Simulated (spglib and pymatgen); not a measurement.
```yaml
crystal:
  lattice:
    - [5.20425, -4.35306, 0.00000]
    - [5.20425, 4.35306, 0.00000]
    - [0.00000, 0.00000, 10.42094]
  atoms:
    - { symbol: Ba, position: [0.34497, 0.65503, 0.25000] }
    - { symbol: Ba, position: [0.65503, 0.34497, 0.75000] }
    - { symbol: Ba, position: [0.78937, 0.78937, 0.50000] }
    - { symbol: Ba, position: [0.21063, 0.21063, 0.50000] }
    - { symbol: Ba, position: [0.21063, 0.21063, 0.00000] }
    - { symbol: Ba, position: [0.78937, 0.78937, 0.00000] }
    - { symbol: Ge, position: [0.53634, 0.10752, 0.25000] }
    - { symbol: Ge, position: [0.46366, 0.89248, 0.75000] }
    - { symbol: Ge, position: [0.10752, 0.53634, 0.75000] }
    - { symbol: Ge, position: [0.89248, 0.46366, 0.25000] }
    - { symbol: Ge, position: [0.92691, 0.07309, 0.25000] }
    - { symbol: Ge, position: [0.07309, 0.92691, 0.75000] }
    - { symbol: Ge, position: [0.70524, 0.29476, 0.42626] }
    - { symbol: Ge, position: [0.29476, 0.70524, 0.57374] }
    - { symbol: Ge, position: [0.29476, 0.70524, 0.92626] }
    - { symbol: Ge, position: [0.70524, 0.29476, 0.07374] }
```

Give the reciprocal lattice vectors (with 2π) and the volume of the Brillouin zone.

rows in 1/Å:
```
 0.6037  -0.7217   0.0000
 0.6037   0.7217   0.0000
 0.0000   0.0000   0.6029
```

Zone volume 0.5254 Å⁻³.

How many irreducible k-points remain of a Γ-centred 8×8×6 mesh, with time reversal?

84 of 384.

The structure is the DFT-relaxed one (GGA, GGA+U or r2SCAN) of Materials Project entry mp-1188954. By spglib and pymatgen, symprec 0.01 Å.
